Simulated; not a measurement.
**Si₂Rh in I4/mcm**

Space group I4/mcm (No. 140); a = b = 5.653 Å, c = 5.358 Å, α = β = γ = 90.00°

```csv
atom,site,symmetry,x,y,z
Si,8h,m.2m,0.3507,0.1493,0.0000
Rh,4a,422,0.0000,0.0000,0.2500
```

All Si atoms are moved by 0.15 Å along [010], the rest is kept.

### Question
Give the symmetry of the changed crystal and its independent sites.

### Answer
Orthorhombic, point group mm2 (order 4, from 16), Pearson symbol oI12. Sites in one of the equivalent settings:

Space group Ima2 (No. 46); a = 5.358 Å, b = c = 5.653 Å, α = β = γ = 90.00°

```
atom  site  symmetry       x       y       z
----  ----  --------  ------  ------  ------
Si      4b       m..  0.2500  0.3507  0.4258
Si      4b       m..  0.2500  0.6493  0.1273
Rh      4a       ..2  0.0000  0.0000  0.2500
```

Relaxed structure: PBE, not spin-polarised, no dispersion term. The cell is a decorated prototype, which may or may not be a known phase. (spglib and pymatgen; tolerance 0.01 Å.)
